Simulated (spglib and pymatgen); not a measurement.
**Li₅Mg structure problem**

Given:

```
CELL_PARAMETERS angstrom
      5.76143    -1.52141     0.00000
      5.76143     1.52141     0.00000
     -2.00140     0.00000     6.98826
ATOMIC_POSITIONS crystal
  Li 0.99980 0.99980 0.99661
  Li 0.27785 0.27785 0.05626
  Li 0.66636 0.66636 0.33151
  Li 0.94485 0.94485 0.38817
  Li 0.33252 0.33252 0.66820
  Mg 0.61196 0.61196 0.72592
```

Q: Find the space group, the conventional cell and the occupied Wyckoff positions.

A: Monoclinic, point group m, Pearson symbol mS12; the primitive cell holds 6 atoms. Sites, in one of the equivalent choices of origin:

Space group Cm (No. 8); a = 11.523 Å, b = 3.043 Å, c = 7.269 Å, α = γ = 90.00°, β = 105.98°

```json
[
 {"atom": "Li", "site": "2a", "symmetry": "m", "x": "0.0002", "y": "0.0000", "z": "0.0034"},
 {"atom": "Li", "site": "2a", "symmetry": "m", "x": "0.2221", "y": "0.5000", "z": "0.9437"},
 {"atom": "Li", "site": "2a", "symmetry": "m", "x": "0.3336", "y": "0.0000", "z": "0.6685"},
 {"atom": "Li", "site": "2a", "symmetry": "m", "x": "0.0552", "y": "0.0000", "z": "0.6118"},
 {"atom": "Li", "site": "2a", "symmetry": "m", "x": "0.1675", "y": "0.5000", "z": "0.3318"},
 {"atom": "Mg", "site": "2a", "symmetry": "m", "x": "0.3880", "y": "0.0000", "z": "0.2741"}
]
```

The structure is the DFT-relaxed one (GGA, GGA+U or r2SCAN) of Materials Project entry mp-976944. Worked out with spglib and pymatgen to 0.01 Å.
